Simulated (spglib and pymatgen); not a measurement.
This cell was written in a non-standard basis with a shifted origin.

```
Cs2HgBr4
1.0
    0.03811    10.39349    14.12493
    0.03811     0.00000    14.12493
    7.91584   -10.39349     0.00000
Br Cs Hg
16 8 4
Direct
  0.95861   0.47033   0.00554
  0.01700   0.81195   0.28134
  0.15042   0.77376   0.05560
  0.98172   0.72549   0.74606
  0.39200   0.93695   0.78134
  0.46965   0.18184   0.22201
  0.47493   0.63229   0.02186
  0.35672   0.85049   0.24606
  0.56662   0.04536   0.97180
  0.55303   0.33164   0.80539
  0.80710   0.61708   0.55560
  0.22330   0.88868   0.47180
  0.89879   0.03015   0.50554
  0.82069   0.33080   0.72201
  0.41511   0.19211   0.52186
  0.90407   0.48060   0.30539
  0.93687   0.75172   0.99959
  0.33509   0.08055   0.02747
  0.03863   0.58189   0.49993
  0.56617   0.34947   0.52747
  0.43685   0.91072   0.52781
  0.90863   0.27996   0.49959
  0.80755   0.31297   0.99993
  0.46509   0.38248   0.02781
  0.71987   0.72353   0.01763
  0.65385   0.93891   0.50977
  0.21201   0.88075   0.00977
  0.16171   0.78169   0.51763
```

**Question.** What is the symmetry of this crystal? Give space group, standard cell and sites.

**Answer.** Monoclinic, point group 2/m, Pearson symbol mP28; the primitive cell holds 28 atoms. Sites, in one of the equivalent choices of origin:

Space group P2₁/c (No. 14); a = 7.916 Å, b = 10.393 Å, c = 16.173 Å, α = γ = 90.00°, β = 119.15°

```
atom  site  symmetry       x       y       z
----  ----  --------  ------  ------  ------
Cs      4e         1  0.8387  0.1155  0.1024
Cs      4e         1  0.5936  0.0141  0.3295
Hg      4e         1  0.1793  0.2209  0.4253
Br      4e         1  0.8473  0.4701  0.0891
Br      4e         1  0.3020  0.1717  0.0939
Br      4e         1  0.4083  0.3245  0.3666
Br      4e         1  0.1715  0.8125  0.1891
```

Structure: Materials Project mp-1192922, relaxed with DFT. Analysis: spglib and pymatgen, 0.01 Å.
